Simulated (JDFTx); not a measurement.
An input for JDFTx (a modified build) (CaHg2(1 0 -1 0), CANDLE, water, 0.5 M NaF; bohr, hartree) and the course of its log:

```
lattice \
  6.7686210332 0.0000000000 0.0000000000 \
  0.0000000000 9.3542387654 0.0000000000 \
  0.0000000000 0.0000000000 38.3614403299
coords-type Lattice
ion Ca 0.0000000000 0.2727066700 -0.0932111385 0
ion Ca 0.0000000000 0.7727066700 0.0932111385 0
ion Hg 0.5000000000 0.7727066700 -0.0351959690 0
ion Hg 0.5000000000 0.2727066700 0.0351959690 0
ion-species pseudo/ca_pbe_v1.upf
ion-species pseudo/hg_pbe_v1.upf
elec-cutoff 20 100
elec-ex-corr gga-PBE
coulomb-interaction Slab 001
coulomb-truncation-embed 0 0 0
kpoint-folding 6 4 1
elec-smearing Fermi 0.01
elec-n-bands 32
target-mu -0.041894
electronic-scf nIterations 100 energyDiffThreshold 1e-07
fluid LinearPCM
pcm-variant CANDLE
fluid-solvent H2O
fluid-cation Na+ 0.5
fluid-anion F- 0.5
fluid-minimize nIterations 400 knormThreshold 1e-12
wavefunction read f0.wfns
elec-initial-eigenvals f0.eigenvals
elec-initial-fillings read f0.fillings
fluid-initial-state f0.fluidState
dump-name f0_u0.$VAR
dump End State Ecomponents EigStats BandEigs Forces ElecDensity IonicPositions Fillings Kpoints Dtot FluidDebug BoundCharge FluidDensity
```

```
[one cycle in 5 is shown, and the last three; fluid-solver lines are left out]
	FillingsUpdate:  mu: -0.041894000  nElectrons: 46.181917
SCF: Cycle:  0   G: -158.385663747175755   dG: +1.177e-01   |Residual|: 8.717e-02   |deigs|: 1.040e-06
	FillingsUpdate:  mu: -0.041894000  nElectrons: 52.099299
SCF: Cycle:  5   G: -154.317904703606928   dG: +3.726e+00   |Residual|: 4.543e-01   |deigs|: 4.464e-02
	FillingsUpdate:  mu: -0.041894000  nElectrons: 51.498056
SCF: Cycle: 10   G: -155.022631904213569   dG: -7.255e-02   |Residual|: 4.215e-01   |deigs|: 1.183e-03
	FillingsUpdate:  mu: -0.041894000  nElectrons: 52.463722
SCF: Cycle: 15   G: -153.680655908991497   dG: +1.136e+00   |Residual|: 5.852e-01   |deigs|: 5.963e-03
	FillingsUpdate:  mu: -0.041894000  nElectrons: 52.874335
SCF: Cycle: 20   G: -153.188411110021974   dG: -6.768e-01   |Residual|: 6.260e-01   |deigs|: 2.560e-03
	FillingsUpdate:  mu: -0.041894000  nElectrons: 60.875771
SCF: Cycle: 25   G: -134.277227801023116   dG: +1.932e+01   |Residual|: 1.404e+00   |deigs|: 5.658e-02
	FillingsUpdate:  mu: -0.041894000  nElectrons: 52.498679
SCF: Cycle: 30   G: -152.846089112820664   dG: -5.958e+00   |Residual|: 7.485e-01   |deigs|: 1.639e-02
	FillingsUpdate:  mu: -0.041894000  nElectrons: 61.801673
SCF: Cycle: 35   G: -131.740630946353292   dG: +1.538e+01   |Residual|: 1.513e+00   |deigs|: 3.680e-02
	FillingsUpdate:  mu: -0.041894000  nElectrons: 61.770082
SCF: Cycle: 40   G: -130.864973475387529   dG: +6.949e+00   |Residual|: 1.544e+00   |deigs|: 2.329e-02
	FillingsUpdate:  mu: -0.041894000  nElectrons: 48.289893
SCF: Cycle: 45   G: -157.310944115022721   dG: -2.014e+01   |Residual|: 3.515e-01   |deigs|: 5.044e-02
	FillingsUpdate:  mu: -0.041894000  nElectrons: 44.573441
SCF: Cycle: 50   G: -158.474349856193584   dG: -1.841e-02   |Residual|: 2.012e-01   |deigs|: 8.079e-03
	FillingsUpdate:  mu: -0.041894000  nElectrons: 56.443387
SCF: Cycle: 55   G: -145.514809790142323   dG: +1.287e+01   |Residual|: 1.065e+00   |deigs|: 1.038e-01
	FillingsUpdate:  mu: -0.041894000  nElectrons: 47.474641
SCF: Cycle: 60   G: -157.641107138634084   dG: -6.835e-01   |Residual|: 3.073e-01   |deigs|: 1.202e-02
	FillingsUpdate:  mu: -0.041894000  nElectrons: 47.517987
SCF: Cycle: 65   G: -157.660810060748247   dG: +6.833e-02   |Residual|: 2.907e-01   |deigs|: 2.676e-03
	FillingsUpdate:  mu: -0.041894000  nElectrons: 45.069786
SCF: Cycle: 70   G: -158.490160290672748   dG: +2.100e-03   |Residual|: 9.083e-02   |deigs|: 1.411e-03
	FillingsUpdate:  mu: -0.041894000  nElectrons: 45.795674
SCF: Cycle: 75   G: -158.384235883902647   dG: +9.452e-02   |Residual|: 1.177e-01   |deigs|: 1.660e-02
	FillingsUpdate:  mu: -0.041894000  nElectrons: 45.801161
SCF: Cycle: 80   G: -158.509279520806473   dG: -9.908e-02   |Residual|: 6.559e-02   |deigs|: 1.526e-02
	FillingsUpdate:  mu: -0.041894000  nElectrons: 44.564443
SCF: Cycle: 85   G: -158.531668619316008   dG: -4.620e-03   |Residual|: 4.022e-02   |deigs|: 4.692e-03
	FillingsUpdate:  mu: -0.041894000  nElectrons: 44.175618
SCF: Cycle: 90   G: -158.507346937956015   dG: -3.146e-02   |Residual|: 4.642e-02   |deigs|: 2.835e-03
	FillingsUpdate:  mu: -0.041894000  nElectrons: 43.020963
SCF: Cycle: 95   G: -158.316907627995079   dG: +5.594e-02   |Residual|: 9.406e-02   |deigs|: 3.979e-03
	FillingsUpdate:  mu: -0.041894000  nElectrons: 43.493999
SCF: Cycle: 97   G: -158.402498433994765   dG: -1.797e-01   |Residual|: 7.841e-02   |deigs|: 1.031e-02
	FillingsUpdate:  mu: -0.041894000  nElectrons: 43.667377
SCF: Cycle: 98   G: -158.425381087541979   dG: -2.288e-02   |Residual|: 6.998e-02   |deigs|: 2.976e-03
	FillingsUpdate:  mu: -0.041894000  nElectrons: 45.547306
SCF: Cycle: 99   G: -158.466246402318802   dG: -4.087e-02   |Residual|: 5.836e-02   |deigs|: 3.861e-02
SCF: None of the convergence criteria satisfied after 100 iterations.
IonicMinimize: Iter:   0  G: -158.466246402318802  |grad|_K:  0.000e+00
IonicMinimize: Converged (|grad|_K<1.000000e-04).
```

This run gave no converged result. The electronic loop ended without meeting its threshold, so the last energy, electron count and forces aren't results.
